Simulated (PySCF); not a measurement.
Gas-phase reaction: H2 + 2 SnO → SnH2 + SnO2

Energies from PySCF (xtb for GFN2), thermal terms from the rigid-rotor harmonic-oscillator model, ideal gas at 1 bar. † marks an energy on the PBE0/def2-TZVP geometry and frequencies; other levels use their own. CCSD(T) freezes the core. All species are closed-shell singlets. B3LYP is the form with VWN-RPA correlation. Sn: scalar-relativistic def2 core potential, no spin-orbit coupling. SnH2, SnO2: computed as isolated molecules; such fragments, hydroxides, amides, oligomers or adducts are transient or little studied in the gas. CCSD(T) isn't extrapolated to the basis-set limit. Warning, large T1 diagnostic: SnO, SnO2 (CCSD(T)/def2-SVP†).

```csv
level,"ΔH°(298 K), kJ"
B3LYP/def2-TZVP†,223
BLYP/def2-TZVP†,236
CCSD(T)/def2-SVP†,244
GFN2-xTB,169
HF/def2-TZVP†,…
M06-2X/def2-TZVP†,199
PBE/def2-TZVP†,…
PBE0/def2-QZVP†,…
ωB97M-V/def2-TZVP†,…
ωB97X-V/def2-TZVP†,199
```

### Question
Fill in the missing entries.

### Answer

- HF/def2-TZVP†, ΔH°(298 K), kJ: 185
- PBE/def2-TZVP†, ΔH°(298 K), kJ: 209
- PBE0/def2-QZVP†, ΔH°(298 K), kJ: 197
- ωB97M-V/def2-TZVP†, ΔH°(298 K), kJ: 208
